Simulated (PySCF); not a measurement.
A structure optimised at B3LYP-D3(BJ)/def2-SVP, used in a PySCF frequency run:

```xyz
12

N      2.5025     0.8308    -0.5681
C      1.7718     0.0403    -0.1310
C      0.8859    -0.9397     0.4202
C     -0.4522    -0.8864     0.2887
C     -1.2281     0.1683    -0.4409
N     -2.3567     0.6098     0.3705
H      1.3589    -1.7612     0.9660
H     -1.0573    -1.6691     0.7578
H     -0.5427     0.9710    -0.7795
H     -1.6344    -0.2980    -1.3580
H     -2.9807     1.2006    -0.1773
H     -2.0286     1.1778     1.1520
```
Charge 0, spin multiplicity 1.

**Question.** Write its SMILES and formula.

**Answer.** N#C/C=C\CN, C4H6N2

**Question.** What are its rotational constants (standard atomic weights)?

**Answer.** 8.4141, 1.9203, 1.6551 GHz
